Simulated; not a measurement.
Cl₂GeH, SMILES [GeH]([Cl])[Cl], multiplicity 2.

Coordinates come from a ωB97X-D3(BJ)/def2-TZVP optimisation. The isomer is the one that the SMILES or the coordinates give; other isomers of the formula were not compared.

Two levels are set side by side: PBE/def2-SVPD and CAM-B3LYP/def2-SVPD. Energy differences of separate SCF runs at the same geometry; the states with an electron removed or added have multiplicity 1 and 1. Differences are taken from unrounded values.

| quantity | PBE |
|---|---|
| vertical ionisation energy (eV) | 9.05 |
| vertical electron affinity (eV) | 1.98 |

### Question
These are the PBE values. What does CAM-B3LYP give? (The exact figures need the calculation; the answer reports its results.)

### Answer

```csv
quantity,CAM-B3LYP,PBE minus CAM-B3LYP
vertical ionisation energy (eV),9.44,-0.40
vertical electron affinity (eV),2.12,-0.14
```
